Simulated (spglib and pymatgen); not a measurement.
# RbBi2Br7: one structure

```
CELL_PARAMETERS angstrom
      7.63632     0.00000     0.00000
      2.21360     9.42876     0.00000
      1.07042     2.38844    10.22441
ATOMIC_POSITIONS crystal
  Rb 0.38590 0.86580 0.30080
  Rb 0.61410 0.13420 0.69920
  Bi 0.87180 0.64250 0.62260
  Bi 0.12820 0.35750 0.37740
  Bi 0.31000 0.70410 0.93490
  Bi 0.69000 0.29590 0.06510
  Br 0.87270 0.87290 0.42320
  Br 0.12730 0.12710 0.57680
  Br 0.96350 0.79430 0.79510
  Br 0.03650 0.20570 0.20490
  Br 0.50240 0.77290 0.66690
  Br 0.49760 0.22710 0.33310
  Br 0.75750 0.48330 0.45100
  Br 0.24250 0.51670 0.54900
  Br 0.88740 0.34550 0.82980
  Br 0.11260 0.65450 0.17020
  Br 0.27700 0.98230 0.94580
  Br 0.72300 0.01770 0.05420
  Br 0.62630 0.62470 0.06940
  Br 0.37370 0.37530 0.93060
```

Compute the reciprocal basis b1, b2, b3 (a_i·b_j = 2π δ_ij).

rows in 1/Å:
```
 0.8228  -0.1932  -0.0410
 0.0000   0.6664  -0.1557
 0.0000   0.0000   0.6145
```

Zone volume 0.3369 Å⁻³.

How many irreducible k-points remain of a Γ-centred 6×5×5 mesh, with time reversal?

76 of 150.

Structure: Materials Project mp-1105176, relaxed with DFT. Analysis: spglib and pymatgen, 0.01 Å.
